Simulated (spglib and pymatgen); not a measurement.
A powder of InGaAs$_{2}$ is tetragonal.

Simulated powder pattern, Cu Kα, λ = 1.54184 Å (kinematic, ideal powder, no thermal factors, no anomalous dispersion; the 18 strongest lines at most, above 1 %, up to 2θ = 90°):

| 2θ (°) | I/Imax (%) |
|---|---|
| 21.03 | 2.6 |
| 25.85 | 100 |
| 33.55 | 3.2 |
| 36.90 | 2.0 |
| 42.81 | 25 |
| 42.86 | 49 |
| 50.68 | 31 |
| 50.77 | 15 |
| 62.14 | 8.2 |
| 62.29 | 3.7 |
| 64.36 | 1.1 |
| 68.45 | 6.1 |
| 68.52 | 12 |
| 78.44 | 16 |
| 78.54 | 7.4 |
| 84.21 | 6.9 |
| 84.27 | 3.3 |
| 84.41 | 3.0 |

Problem. What lattice and cell parameters give these lines?

Solution. Centring P, a = b = 4.225 Å, c = 5.962 Å, α = β = γ = 90.00°. Lines: 21.03° (100), 25.85° (101), 33.55° (111), 36.90° (102), 42.81° (200), 42.86° (112), 50.68° (211), 50.77° (103), 62.14° (220), 62.29° (004), 64.36° (203), 68.45° (301), 68.52° (213), 78.44° (312), 78.54° (204), 84.21° (321), 84.27° (303), 84.41° (105). The structure behind the pattern has space group P-4m2 (No. 115); the lines alone need not fix it.

Structure: Materials Project mp-1223781, relaxed with DFT. Analysis: spglib and pymatgen, 0.01 Å.
